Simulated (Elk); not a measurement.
Worked example: self-consistent single point of CdIn (P1, 2 atoms in the cell) in Elk

Computed with PBEsol, all-electron FP-LAPW, Elk's shipped species files, APW+lo basis with extra local orbitals (Elk 10.2.4).

Input:

```
tasks
  0

xctype
  22

rgkmax
  8.0

gmaxvr
  16.0

nxlo
  2

lorbcnd
  .true.

lmaxi
  3

stype
  3

swidth
  0.00183747

avec
    5.9339478677    0.0000000078    0.0000000000
   -2.9669739406    5.1389495943    0.0000000000
    0.0000000000    0.0000000000   10.9072157324

atoms
  2   : nspecies
  'Cd.in'   : spfname
  1   : natoms; atposl, bfcmt below
  0.0160310000  0.0181240000  0.4911410000    0.0 0.0 0.0
  'In.in'   : spfname
  1   : natoms; atposl, bfcmt below
  0.6506360000  0.3152090000  0.0088590000    0.0 0.0 0.0

ngridk
  8 8 4
```

Output, abridged:

```
│ Elk code version 10.2.4 │

All units are atomic (Hartree, Bohr, etc.)

│ Ground-state run starting from atomic densities │

Lattice vectors :
   5.933947868      0.7800000000E-08   0.000000000
  -2.966973941       5.138949594       0.000000000
   0.000000000       0.000000000       10.90721573

Unit cell volume      :    332.6074616
Brillouin zone volume :   0.7457746505

Muffin-tin inner radius fraction :   0.1000000000E-01

Nuclei treated as point charges

Species :    1 (Cd)
 parameters loaded from : Cd.in
 name : cadmium
 nuclear charge    :   -48.00000000
 electronic charge :    48.00000000
 atomic mass :    204912.7175
 muffin-tin radius :    2.600000000
 number of radial points in muffin-tin :    597
 atomic positions (lattice), magnetic fields (Cartesian) :
   1 :   0.00000000  0.00000000  0.00000000    0.00000000  0.00000000  0.00000000

Species :    2 (In)
 parameters loaded from : In.in
 name : indium
 nuclear charge    :   -49.00000000
 electronic charge :    49.00000000
 atomic mass :    209300.4100
 muffin-tin radius :    2.600000000
 number of radial points in muffin-tin :    597
 atomic positions (lattice), magnetic fields (Cartesian) :
   1 :   0.63460500  0.29708500  0.51771800    0.00000000  0.00000000  0.00000000

Total number of atoms per unit cell :    2

Spin treatment :
 spin-unpolarised

Number of Bravais lattice symmetries :   24
Number of crystal symmetries         :    1
Crystal has no inversion symmetry
Complex Hermitian eigensolver will be used

k-point grid :      8     8     4
k-point offset :    0.000000000       0.000000000       0.000000000
k-point set is reduced with full crystal symmetry group
Total number of k-points :      256

Muffin-tin radius times maximum |G+k| :    8.000000000
 using average radius
Maximum |G+k| for APW functions       :    3.076923077
Maximum (1/2)|G+k|²                   :    4.733727811
Maximum |G| for potential and density :    16.00000000
 potential will be trimmed for |G| > 2 gkmax
Constant for pseudocharge density :   10
Radial integration step length :    4

G-vector grid sizes :     32    32    56
Number of G-vectors :    23107

Maximum angular momentum used for
 APW functions                      :    8
 outer part of muffin-tin           :    6
 inner part of muffin-tin           :    3

Total nuclear charge    :   -97.00000000
Total core charge       :    60.00000000
Total valence charge    :    37.00000000
Total excess charge     :    0.000000000
Total electronic charge :    97.00000000

Effective Wigner radius, rₛ :   0.9354571126

Number of empty states         :    8
Total number of valence states :   27
Total number of core states    :   60

Conduction state local-orbitals added automatically
Total number of local-orbitals :  164

Exchange-correlation functional :     22     0     0
 PBEsol, Phys. Rev. Lett. 100, 136406 (2008)
 gradient requirement :    1
 generalised gradient approximation (GGA)

Smearing type :    3
 Fermi-Dirac
Smearing width :   0.1837470000E-02
Effective electronic temperature (K) :    580.2271348

Mixing type :    3
 Broyden mixing, J. Phys. A: Math. Gen. 17, L317 (1984)

Kohn-Sham potential initialised from atomic data

│ Self-consistent loop started │
│ Loop number : 1 │
 total energy                :     -11476.1818206
│ Loop number : 2 │
 total energy                :     -11476.2893876
RMS change in Kohn-Sham potential (target) :   0.8809197417E-01 (  0.1000000000E-05)
Absolute change in total energy (target)   :   0.1075670163     (  0.1000000000E-03)
│ Loop number : 3 │
 total energy                :     -11476.3457593
RMS change in Kohn-Sham potential (target) :   0.8575283589E-01 (  0.1000000000E-05)
Absolute change in total energy (target)   :   0.8326339028E-01 (  0.1000000000E-03)
│ Loop number : 4 │
 total energy                :     -11476.1177257
RMS change in Kohn-Sham potential (target) :   0.7950656274E-01 (  0.1000000000E-05)
Absolute change in total energy (target)   :   0.2072176949     (  0.1000000000E-03)
│ Loop number : 5 │
 total energy                :     -11474.8491780
RMS change in Kohn-Sham potential (target) :   0.3218865026E-01 (  0.1000000000E-05)
Absolute change in total energy (target)   :    1.320352104     (  0.1000000000E-03)
│ Loop number : 6 │
 total energy                :     -11474.2918794
RMS change in Kohn-Sham potential (target) :   0.9924270805E-02 (  0.1000000000E-05)
Absolute change in total energy (target)   :   0.8873867034     (  0.1000000000E-03)
│ Loop number : 7 │
 total energy                :     -11474.1017422
RMS change in Kohn-Sham potential (target) :   0.4374643791E-03 (  0.1000000000E-05)
Absolute change in total energy (target)   :   0.4119838304     (  0.1000000000E-03)
│ Loop number : 8 │
 total energy                :     -11474.1207718
RMS change in Kohn-Sham potential (target) :   0.8786897449E-04 (  0.1000000000E-05)
Absolute change in total energy (target)   :   0.8396641333E-01 (  0.1000000000E-03)
│ Loop number : 9 │
 total energy                :     -11474.1243701
RMS change in Kohn-Sham potential (target) :   0.2548296363E-04 (  0.1000000000E-05)
Absolute change in total energy (target)   :   0.1739324746E-01 (  0.1000000000E-03)
│ Loop number : 10 │
 total energy                :     -11474.1232738
RMS change in Kohn-Sham potential (target) :   0.1918125760E-04 (  0.1000000000E-05)
Absolute change in total energy (target)   :   0.5444603996E-02 (  0.1000000000E-03)
│ Loop number : 11 │
 total energy                :     -11474.1215199
RMS change in Kohn-Sham potential (target) :   0.1033097928E-04 (  0.1000000000E-05)
Absolute change in total energy (target)   :   0.3115093436E-02 (  0.1000000000E-03)
│ Loop number : 12 │
 total energy                :     -11474.1205582
RMS change in Kohn-Sham potential (target) :   0.2979972122E-05 (  0.1000000000E-05)
Absolute change in total energy (target)   :   0.1740499811E-02 (  0.1000000000E-03)
│ Loop number : 13 │
 total energy                :     -11474.1203316
RMS change in Kohn-Sham potential (target) :   0.3766452808E-06 (  0.1000000000E-05)
Absolute change in total energy (target)   :   0.6617079835E-03 (  0.1000000000E-03)
│ Loop number : 14 │
 total energy                :     -11474.1203423
RMS change in Kohn-Sham potential (target) :   0.9482583300E-07 (  0.1000000000E-05)
Absolute change in total energy (target)   :   0.1547241263E-03 (  0.1000000000E-03)
│ Loop number : 15 │
 total energy                :     -11474.1203445
RMS change in Kohn-Sham potential (target) :   0.2607390319E-07 (  0.1000000000E-05)
Absolute change in total energy (target)   :   0.3644440767E-04 (  0.1000000000E-03)
Convergence targets achieved

│ Loop number : 16 │

Energies :
 Fermi                       :     0.214220594217
 sum of eigenvalues          :     -6899.70746565
 electron kinetic            :      12041.0828789
 core electron kinetic       :      11644.6102956
 Coulomb                     :     -23205.6719374
 Coulomb potential           :     -18534.0032646
 nuclear-nuclear             :     -1014.60338755
 electron-nuclear            :     -25848.1338351
 Hartree                     :      3657.06528527
 Madelung                    :     -13938.6703051
 xc potential                :     -406.787080019
 exchange                    :     -303.685335855
 correlation                 :     -5.84563149921
 electron entropic           :    -0.320336928513E-03
 total energy                :     -11474.1203462

Density of states at Fermi energy :    29.59771468
 (states/Hartree/unit cell)

Estimated indirect band gap :   0.1285154210E-02
 from k-point     12 to k-point    229
Estimated direct band gap   :   0.1310568130E-01
 at k-point     25

Charges :
 core                        :    60.00000000
 valence                     :    37.00000000
 interstitial                :    3.083479947
 muffin-tins (core leakage)
  species :    1 (Cd)
   atom    1                 :    46.58512898     (  0.2456635282E-03)
  species :    2 (In)
   atom    1                 :    47.33139108     (  0.1311999221E-03)
 total in muffin-tins        :    93.91652005
 total calculated charge     :    96.99751095
 total charge                :    97.00000000
 error                       :   0.2489045059E-02

│ Self-consistent loop stopped │
```

The run converged in 16 iterations. The count includes the last loop, which Elk runs after its targets are met.

The starting cell comes from a database of computed structures (which also holds hypothetical and non-ambient phases and stackings), without a prior relaxation at this level. Its atoms were displaced at random from the sites of space group no. 187. Values depend on the basis (sphere radii, cutoffs, local orbitals), which need not be converged. The log's line on a gap gives a spacing of levels on this mesh, which the program prints for metals too.

Cost on one core of a shared machine: roughly 6 min.
